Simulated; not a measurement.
Method: PBE (plane waves, PAW).

Input of a path-integral MD segment:

Input for a build of the program from before 0.2:
```yaml
crystal:
  lattice:
    - [11.44, 0.0, 0.0]
    - [0.0, 11.44, 0.0]
    - [0.0, 0.0, 11.44]
  atoms:
    - { symbol: Li, position_ang: [1.29709942, 4.07251472, 4.27274176] }
    - { symbol: Li, position_ang: [1.18995675, 1.05097421, 4.06970275] }
    - { symbol: S, position_ang: [-0.27810434, -0.37701213, 0.00329451] }
    - { symbol: Li, position_ang: [1.09949042, 0.8273755, 1.3269468] }
    - { symbol: Li, position_ang: [1.14120065, 3.95938299, 1.30459778] }
    - { symbol: S, position_ang: [-0.45525334, 2.45364982, 2.77483791] }
    - { symbol: Li, position_ang: [3.88235393, 3.82602895, 1.47222135] }
    - { symbol: Li, position_ang: [4.37145391, 1.01895595, 1.30399504] }
    - { symbol: S, position_ang: [2.59591536, -0.3243818, 2.69160131] }
    - { symbol: Li, position_ang: [4.10874168, 1.18888219, 4.39838528] }
    - { symbol: Li, position_ang: [3.96346835, 3.97064843, 4.42736399] }
    - { symbol: S, position_ang: [2.67620271, 2.29068637, -0.02121114] }
    - { symbol: Li, position_ang: [1.24490961, 3.81269199, 9.95668792] }
    - { symbol: Li, position_ang: [1.16409279, 1.07268007, 10.13642801] }
    - { symbol: S, position_ang: [-0.37453961, -0.44130242, 5.43213845] }
    - { symbol: Li, position_ang: [1.14624273, 1.05425729, 6.95933506] }
    - { symbol: Li, position_ang: [0.95539707, 4.00005479, 7.17703658] }
    - { symbol: S, position_ang: [-0.22183429, 2.40844519, 8.4509505] }
    - { symbol: Li, position_ang: [4.02164897, 3.96737493, 7.2208683] }
    - { symbol: Li, position_ang: [3.95856164, 1.18564168, 7.30857028] }
    - { symbol: S, position_ang: [2.55557059, -0.41472086, 8.63468429] }
    - { symbol: Li, position_ang: [4.09125459, 0.89806034, 10.02619955] }
    - { symbol: Li, position_ang: [3.92350316, 3.85537672, 9.9920727] }
    - { symbol: S, position_ang: [2.61907529, 2.47351201, 5.59330998] }
    - { symbol: Li, position_ang: [1.19993222, 9.70414905, 3.90585176] }
    - { symbol: Li, position_ang: [1.10948956, 6.75579073, 4.16767899] }
    - { symbol: S, position_ang: [-0.22691338, 5.4017421, -0.11473854] }
    - { symbol: Li, position_ang: [1.34260526, 6.80916666, 1.3424071] }
    - { symbol: Li, position_ang: [1.22169222, 9.55825436, 1.26668809] }
    - { symbol: S, position_ang: [-0.22052389, 8.12279051, 2.75579495] }
    - { symbol: Li, position_ang: [4.1027338, 9.67068273, 1.35408229] }
    - { symbol: Li, position_ang: [4.12684416, 6.53720115, 1.32727356] }
    - { symbol: S, position_ang: [2.71946588, 5.32069908, 2.8593253] }
    - { symbol: Li, position_ang: [4.01995705, 6.83077969, 4.26058872] }
    - { symbol: Li, position_ang: [3.71765704, 9.55279457, 4.16870395] }
    - { symbol: S, position_ang: [2.73806493, 8.27528767, -0.0944474] }
    - { symbol: Li, position_ang: [1.16315982, 9.63094967, 9.89089464] }
    - { symbol: Li, position_ang: [1.20177371, 6.67496275, 10.08530472] }
    - { symbol: S, position_ang: [-0.30244681, 5.32299985, 5.63208055] }
    - { symbol: Li, position_ang: [1.28988452, 6.80117679, 6.90785308] }
    - { symbol: Li, position_ang: [0.93570572, 9.73405238, 6.90626909] }
    - { symbol: S, position_ang: [-0.17913348, 8.14127118, 8.48851902] }
    - { symbol: Li, position_ang: [3.98861256, 9.75645453, 7.11623388] }
    - { symbol: Li, position_ang: [3.89961321, 6.83040425, 7.14675855] }
    - { symbol: S, position_ang: [2.60986251, 5.40053942, 8.59624309] }
    - { symbol: Li, position_ang: [4.15894422, 6.77655871, 9.96430377] }
    - { symbol: Li, position_ang: [4.01621167, 9.61919482, 10.03323093] }
    - { symbol: S, position_ang: [2.57472691, 8.31817768, 5.62816473] }
    - { symbol: Li, position_ang: [6.82738043, 3.91349741, 4.07461646] }
    - { symbol: Li, position_ang: [6.70379464, 1.00013818, 4.22559692] }
    - { symbol: S, position_ang: [5.56553497, -0.43116239, 0.0011272] }
    - { symbol: Li, position_ang: [6.90295667, 0.91051304, 1.34664011] }
    - { symbol: Li, position_ang: [7.05417041, 3.87594693, 1.49309861] }
    - { symbol: S, position_ang: [5.51423182, 2.51363872, 2.68228019] }
    - { symbol: Li, position_ang: [9.76848646, 4.00043172, 1.30890177] }
    - { symbol: Li, position_ang: [9.74431345, 1.07401047, 1.48605799] }
    - { symbol: S, position_ang: [8.19589491, -0.50414513, 2.78545275] }
    - { symbol: Li, position_ang: [9.6674888, 1.10780098, 4.29147187] }
    - { symbol: Li, position_ang: [9.81888551, 3.8536063, 4.28096918] }
    - { symbol: S, position_ang: [8.41084945, 2.46803956, -0.22350904] }
    - { symbol: Li, position_ang: [6.95943551, 3.87021766, 10.00128538] }
    - { symbol: Li, position_ang: [7.07642996, 0.91750799, 9.91997837] }
    - { symbol: S, position_ang: [5.299656, -0.31046455, 5.58316374] }
    - { symbol: Li, position_ang: [6.89678483, 1.36055837, 6.92289764] }
    - { symbol: Li, position_ang: [6.76549278, 3.94839365, 6.9623764] }
    - { symbol: S, position_ang: [5.40041473, 2.70233221, 8.66629041] }
    - { symbol: Li, position_ang: [9.36844634, 3.83367199, 7.13830796] }
    - { symbol: Li, position_ang: [9.81235258, 1.07640335, 7.00344386] }
    - { symbol: S, position_ang: [8.18267202, -0.37576084, 8.30583761] }
    - { symbol: Li, position_ang: [9.659498, 1.16110405, 9.70279979] }
    - { symbol: Li, position_ang: [9.7529997, 3.75625191, 9.95149669] }
    - { symbol: S, position_ang: [8.27252391, 2.51629419, 5.56325131] }
    - { symbol: Li, position_ang: [6.67144872, 9.73595398, 4.29284374] }
    - { symbol: Li, position_ang: [6.89534449, 6.5643998, 4.18299202] }
    - { symbol: S, position_ang: [5.58317376, 5.29185161, -0.00236392] }
    - { symbol: Li, position_ang: [6.87101845, 6.690044, 1.375719] }
    - { symbol: Li, position_ang: [7.00092301, 9.3529082, 1.30916212] }
    - { symbol: S, position_ang: [5.39701235, 8.24094963, 2.84272356] }
    - { symbol: Li, position_ang: [9.79081546, 9.75406516, 1.32367552] }
    - { symbol: Li, position_ang: [9.82955403, 6.7630568, 1.41658041] }
    - { symbol: S, position_ang: [8.37774463, 5.5384947, 2.75201631] }
    - { symbol: Li, position_ang: [9.78852118, 6.84807374, 4.33145873] }
    - { symbol: Li, position_ang: [9.58723013, 9.75238656, 4.10190739] }
    - { symbol: S, position_ang: [8.54520373, 8.23608857, -0.04611874] }
    - { symbol: Li, position_ang: [7.18804938, 9.46041888, 9.70446361] }
    - { symbol: Li, position_ang: [7.07521133, 6.65920214, 10.08199804] }
    - { symbol: S, position_ang: [5.40114328, 5.33611975, 5.65061646] }
    - { symbol: Li, position_ang: [6.91829079, 6.80428228, 7.12341221] }
    - { symbol: Li, position_ang: [6.78021534, 9.83077024, 6.89924194] }
    - { symbol: S, position_ang: [5.52601038, 8.13189919, 8.64322119] }
    - { symbol: Li, position_ang: [9.56539951, 9.44029729, 7.07430405] }
    - { symbol: Li, position_ang: [9.74047371, 6.66112078, 7.14193803] }
    - { symbol: S, position_ang: [8.42704422, 5.28503108, 8.59132861] }
    - { symbol: Li, position_ang: [9.91511552, 6.84008753, 9.8634072] }
    - { symbol: Li, position_ang: [9.81689546, 9.66197566, 10.09314672] }
    - { symbol: S, position_ang: [8.15876122, 8.17397708, 5.70964009] }
kpoints:
  mp_grid: { grid: [1, 1, 1] }
basis:
  ecutwfc: 420
  ecutrho_ratio: 4
  xc_grid: 2
hamiltonian:
  xc: pbe
  pseudopotentials: { kind: paw }
scf:
  occupations: { method: fermi_dirac, width: 0.0259 }
  n_bands: 210
  lower_state_search: "off"
md:
  timestep: 2.0
  n_steps: 129
  ensemble: nvt_langevin
  temperature: 300.0
  friction: 0.0144
  initial_velocities: maxwell_boltzmann
  seed: 672489
  beads: auto
  quantum_up_to: 480.0
output:
  stress: true
```

Lines of its output, one a step:

```
5 beads hold the quantum spread of springs up to 480 cm⁻¹ to 0.70 % (root mean square; 1.6 % at the most)
md step     0: t =     0.00 fs  T =   296.9 K  F+E_penalty+E_count = -42091.91203768 eV  E_kin = 3.683910 eV  of the centre of 5 beads  E_kin of the nuclei = 3.722688 eV  beads 0.0000 Å about it  conserved = -42073.10374059 eV  P_inst = 0.8466 GPa  (6 SCF iter…
md step     1: t =     2.00 fs  T =   307.7 K  F+E_penalty+E_count = -42091.96590404 eV  E_kin = 3.818325 eV  of the centre of 5 beads  E_kin of the nuclei = 3.742502 eV  beads 0.0113 Å about it  conserved = -42073.10504610 eV  P_inst = 0.8203 GPa  (30 SCF ite…
md step     2: t =     4.00 fs  T =   308.1 K  F+E_penalty+E_count = -42091.98528085 eV  E_kin = 3.823585 eV  of the centre of 5 beads  E_kin of the nuclei = 3.794091 eV  beads 0.0213 Å about it  conserved = -42073.10450877 eV  P_inst = 0.8043 GPa  (30 SCF ite…
md step     3: t =     6.00 fs  T =   304.5 K  F+E_penalty+E_count = -42091.96672045 eV  E_kin = 3.778109 eV  of the centre of 5 beads  E_kin of the nuclei = 3.861923 eV  beads 0.0294 Å about it  conserved = -42073.10436115 eV  P_inst = 0.7977 GPa  (30 SCF ite…
md step     4: t =     8.00 fs  T =   320.7 K  F+E_penalty+E_count = -42091.93114196 eV  E_kin = 3.979131 eV  of the centre of 5 beads  E_kin of the nuclei = 3.936274 eV  beads 0.0363 Å about it  conserved = -42073.10474625 eV  P_inst = 0.7950 GPa  (30 SCF ite…
md step     5: t =    10.00 fs  T =   332.1 K  F+E_penalty+E_count = -42091.88268659 eV  E_kin = 4.121408 eV  of the centre of 5 beads  E_kin of the nuclei = 4.006537 eV  beads 0.0422 Å about it  conserved = -42073.10464148 eV  P_inst = 0.7939 GPa  (30 SCF ite…
md step     6: t =    12.00 fs  T =   336.7 K  F+E_penalty+E_count = -42091.81984467 eV  E_kin = 4.178701 eV  of the centre of 5 beads  E_kin of the nuclei = 4.070863 eV  beads 0.0473 Å about it  conserved = -42073.10481140 eV  P_inst = 0.7980 GPa  (30 SCF ite…
md step     7: t =    14.00 fs  T =   337.4 K  F+E_penalty+E_count = -42091.74176415 eV  E_kin = 4.186609 eV  of the centre of 5 beads  E_kin of the nuclei = 4.135906 eV  beads 0.0519 Å about it  conserved = -42073.10546814 eV  P_inst = 0.8101 GPa  (30 SCF ite…
md step     8: t =    16.00 fs  T =   340.4 K  F+E_penalty+E_count = -42091.64541107 eV  E_kin = 4.224467 eV  of the centre of 5 beads  E_kin of the nuclei = 4.197246 eV  beads 0.0557 Å about it  conserved = -42073.10538672 eV  P_inst = 0.8292 GPa  (30 SCF ite…
md step     9: t =    18.00 fs  T =   340.5 K  F+E_penalty+E_count = -42091.55511417 eV  E_kin = 4.225377 eV  of the centre of 5 beads  E_kin of the nuclei = 4.242390 eV  beads 0.0583 Å about it  conserved = -42073.10559493 eV  P_inst = 0.8475 GPa  (30 SCF ite…
md step    10: t =    20.00 fs  T =   323.9 K  F+E_penalty+E_count = -42091.47457897 eV  E_kin = 4.018859 eV  of the centre of 5 beads  E_kin of the nuclei = 4.272570 eV  beads 0.0601 Å about it  conserved = -42073.10457674 eV  P_inst = 0.8635 GPa  (30 SCF ite…
md step    11: t =    22.00 fs  T =   319.2 K  F+E_penalty+E_count = -42091.38880526 eV  E_kin = 3.960503 eV  of the centre of 5 beads  E_kin of the nuclei = 4.294545 eV  beads 0.0613 Å about it  conserved = -42073.10474922 eV  P_inst = 0.8818 GPa  (30 SCF ite…
md step    12: t =    24.00 fs  T =   317.9 K  F+E_penalty+E_count = -42091.28564196 eV  E_kin = 3.945408 eV  of the centre of 5 beads  E_kin of the nuclei = 4.317015 eV  beads 0.0623 Å about it  conserved = -42073.10440170 eV  P_inst = 0.9067 GPa  (30 SCF ite…
md step    13: t =    26.00 fs  T =   307.3 K  F+E_penalty+E_count = -42091.17105972 eV  E_kin = 3.813816 eV  of the centre of 5 beads  E_kin of the nuclei = 4.335609 eV  beads 0.0631 Å about it  conserved = -42073.10369421 eV  P_inst = 0.9364 GPa  (30 SCF ite…
md step    14: t =    28.00 fs  T =   300.3 K  F+E_penalty+E_count = -42091.07280264 eV  E_kin = 3.726034 eV  of the centre of 5 beads  E_kin of the nuclei = 4.345438 eV  beads 0.0636 Å about it  conserved = -42073.10291320 eV  P_inst = 0.9636 GPa  (30 SCF ite…
md step    15: t =    30.00 fs  T =   294.1 K  F+E_penalty+E_count = -42091.00257008 eV  E_kin = 3.649149 eV  of the centre of 5 beads  E_kin of the nuclei = 4.349299 eV  beads 0.0639 Å about it  conserved = -42073.10324383 eV  P_inst = 0.9876 GPa  (30 SCF ite…
md step    16: t =    32.00 fs  T =   295.9 K  F+E_penalty+E_count = -42090.95182412 eV  E_kin = 3.671503 eV  of the centre of 5 beads  E_kin of the nuclei = 4.351995 eV  beads 0.0640 Å about it  conserved = -42073.10341656 eV  P_inst = 1.0084 GPa  (30 SCF ite…
md step    17: t =    34.00 fs  T =   302.0 K  F+E_penalty+E_count = -42090.91431260 eV  E_kin = 3.747966 eV  of the centre of 5 beads  E_kin of the nuclei = 4.355244 eV  beads 0.0640 Å about it  conserved = -42073.10368946 eV  P_inst = 1.0265 GPa  (30 SCF ite…
md step    18: t =    36.00 fs  T =   295.3 K  F+E_penalty+E_count = -42090.90241197 eV  E_kin = 3.664209 eV  of the centre of 5 beads  E_kin of the nuclei = 4.360200 eV  beads 0.0641 Å about it  conserved = -42073.10344510 eV  P_inst = 1.0400 GPa  (30 SCF ite…
md step    19: t =    38.00 fs  T =   290.0 K  F+E_penalty+E_count = -42090.92833450 eV  E_kin = 3.598498 eV  of the centre of 5 beads  E_kin of the nuclei = 4.358241 eV  beads 0.0639 Å about it  conserved = -42073.10414136 eV  P_inst = 1.0457 GPa  (30 SCF ite…
md step    20: t =    40.00 fs  T =   285.5 K  F+E_penalty+E_count = -42090.98068004 eV  E_kin = 3.542978 eV  of the centre of 5 beads  E_kin of the nuclei = 4.346889 eV  beads 0.0631 Å about it  conserved = -42073.10470638 eV  P_inst = 1.0451 GPa  (30 SCF ite…
md step    21: t =    42.00 fs  T =   303.3 K  F+E_penalty+E_count = -42091.05049437 eV  E_kin = 3.764094 eV  of the centre of 5 beads  E_kin of the nuclei = 4.336044 eV  beads 0.0624 Å about it  conserved = -42073.10567941 eV  P_inst = 1.0382 GPa  (30 SCF ite…
md step    22: t =    44.00 fs  T =   307.0 K  F+E_penalty+E_count = -42091.13402633 eV  E_kin = 3.810111 eV  of the centre of 5 beads  E_kin of the nuclei = 4.326349 eV  beads 0.0621 Å about it  conserved = -42073.10593739 eV  P_inst = 1.0259 GPa  (30 SCF ite…
md step    23: t =    46.00 fs  T =   315.5 K  F+E_penalty+E_count = -42091.20876716 eV  E_kin = 3.915635 eV  of the centre of 5 beads  E_kin of the nuclei = 4.328769 eV  beads 0.0624 Å about it  conserved = -42073.10557237 eV  P_inst = 1.0151 GPa  (30 SCF ite…
md step    24: t =    48.00 fs  T =   311.8 K  F+E_penalty+E_count = -42091.27495831 eV  E_kin = 3.868797 eV  of the centre of 5 beads  E_kin of the nuclei = 4.338595 eV  beads 0.0631 Å about it  conserved = -42073.10525641 eV  P_inst = 1.0048 GPa  (30 SCF ite…
md step    25: t =    50.00 fs  T =   324.4 K  F+E_penalty+E_count = -42091.34538272 eV  E_kin = 4.025728 eV  of the centre of 5 beads  E_kin of the nuclei = 4.345708 eV  beads 0.0633 Å about it  conserved = -42073.10561971 eV  P_inst = 0.9922 GPa  (30 SCF ite…
md step    26: t =    52.00 fs  T =   349.3 K  F+E_penalty+E_count = -42091.40823081 eV  E_kin = 4.334443 eV  of the centre of 5 beads  E_kin of the nuclei = 4.354630 eV  beads 0.0636 Å about it  conserved = -42073.10706157 eV  P_inst = 0.9801 GPa  (30 SCF ite…
md step    27: t =    54.00 fs  T =   363.7 K  F+E_penalty+E_count = -42091.44901995 eV  E_kin = 4.513309 eV  of the centre of 5 beads  E_kin of the nuclei = 4.360958 eV  beads 0.0638 Å about it  conserved = -42073.10721633 eV  P_inst = 0.9713 GPa  (30 SCF ite…
md step    28: t =    56.00 fs  T =   343.6 K  F+E_penalty+E_count = -42091.45675587 eV  E_kin = 4.263153 eV  of the centre of 5 beads  E_kin of the nuclei = 4.365382 eV  beads 0.0639 Å about it  conserved = -42073.10646677 eV  P_inst = 0.9679 GPa  (30 SCF ite…
md step    29: t =    58.00 fs  T =   320.8 K  F+E_penalty+E_count = -42091.43784666 eV  E_kin = 3.980205 eV  of the centre of 5 beads  E_kin of the nuclei = 4.371782 eV  beads 0.0641 Å about it  conserved = -42073.10473357 eV  P_inst = 0.9683 GPa  (31 SCF ite…
md step    30: t =    60.00 fs  T =   310.1 K  F+E_penalty+E_count = -42091.40581642 eV  E_kin = 3.848128 eV  of the centre of 5 beads  E_kin of the nuclei = 4.375954 eV  beads 0.0640 Å about it  conserved = -42073.10392717 eV  P_inst = 0.9729 GPa  (30 SCF ite…
md step    31: t =    62.00 fs  T =   294.1 K  F+E_penalty+E_count = -42091.37307674 eV  E_kin = 3.649994 eV  of the centre of 5 beads  E_kin of the nuclei = 4.376014 eV  beads 0.0640 Å about it  conserved = -42073.10337059 eV  P_inst = 0.9813 GPa  (30 SCF ite…
md step    32: t =    64.00 fs  T =   297.8 K  F+E_penalty+E_count = -42091.35212855 eV  E_kin = 3.695915 eV  of the centre of 5 beads  E_kin of the nuclei = 4.383693 eV  beads 0.0644 Å about it  conserved = -42073.10346292 eV  P_inst = 0.9917 GPa  (30 SCF ite…
md step    33: t =    66.00 fs  T =   286.2 K  F+E_penalty+E_count = -42091.35412571 eV  E_kin = 3.551124 eV  of the centre of 5 beads  E_kin of the nuclei = 4.395080 eV  beads 0.0651 Å about it  conserved = -42073.10295854 eV  P_inst = 0.9998 GPa  (30 SCF ite…
md step    34: t =
```
